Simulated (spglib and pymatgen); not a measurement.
**Ho2WO6 in P2/c**

Space group P2/c (No. 13); a = 7.5906 Å, b = 5.3134 Å, c = 11.3161 Å, α = γ = 90.00°, β = 104.56°

```tsv
atom	site	symmetry	x	y	z
Ho	2e	2	0.0000	0.7375	0.2500
Ho	4g	1	0.2020	0.1876	0.0779
Ho	2f	2	0.5000	0.6828	0.2500
W	4g	1	0.2788	0.2536	0.3868
O	4g	1	0.0618	0.0377	0.3960
O	4g	1	0.1483	0.5250	0.4304
O	4g	1	0.2134	0.4630	0.2281
O	4g	1	0.2900	0.0155	0.7714
O	4g	1	0.3662	0.1510	0.5490
O	4g	1	0.4888	0.3595	0.1124
```

Question: Generate every atomic position in the conventional cell.

Answer: 36 atoms, in fractional coordinates:

| atom | x | y | z |
|---|---|---|---|
| Ho | 0.0000 | 0.2625 | 0.7500 |
| Ho | 0.0000 | 0.7375 | 0.2500 |
| Ho | 0.2020 | 0.1876 | 0.0779 |
| Ho | 0.2020 | 0.8124 | 0.5779 |
| Ho | 0.7980 | 0.1876 | 0.4221 |
| Ho | 0.7980 | 0.8124 | 0.9221 |
| Ho | 0.5000 | 0.3172 | 0.7500 |
| Ho | 0.5000 | 0.6828 | 0.2500 |
| W | 0.2788 | 0.2536 | 0.3868 |
| W | 0.2788 | 0.7464 | 0.8868 |
| W | 0.7212 | 0.2536 | 0.1132 |
| W | 0.7212 | 0.7464 | 0.6132 |
| O | 0.0618 | 0.0377 | 0.3960 |
| O | 0.0618 | 0.9623 | 0.8960 |
| O | 0.9382 | 0.0377 | 0.1040 |
| O | 0.9382 | 0.9623 | 0.6040 |
| O | 0.1483 | 0.4750 | 0.9304 |
| O | 0.1483 | 0.5250 | 0.4304 |
| O | 0.8517 | 0.4750 | 0.5696 |
| O | 0.8517 | 0.5250 | 0.0696 |
| O | 0.2134 | 0.4630 | 0.2281 |
| O | 0.2134 | 0.5370 | 0.7281 |
| O | 0.7866 | 0.4630 | 0.2719 |
| O | 0.7866 | 0.5370 | 0.7719 |
| O | 0.2900 | 0.0155 | 0.7714 |
| O | 0.2900 | 0.9845 | 0.2714 |
| O | 0.7100 | 0.0155 | 0.7286 |
| O | 0.7100 | 0.9845 | 0.2286 |
| O | 0.3662 | 0.1510 | 0.5490 |
| O | 0.3662 | 0.8490 | 0.0490 |
| O | 0.6338 | 0.1510 | 0.9510 |
| O | 0.6338 | 0.8490 | 0.4510 |
| O | 0.4888 | 0.3595 | 0.1124 |
| O | 0.4888 | 0.6405 | 0.6124 |
| O | 0.5112 | 0.3595 | 0.3876 |
| O | 0.5112 | 0.6405 | 0.8876 |

Coordinates from mp-775211 of the Materials Project (computed, not measured). (spglib and pymatgen; tolerance 0.01 Å.)
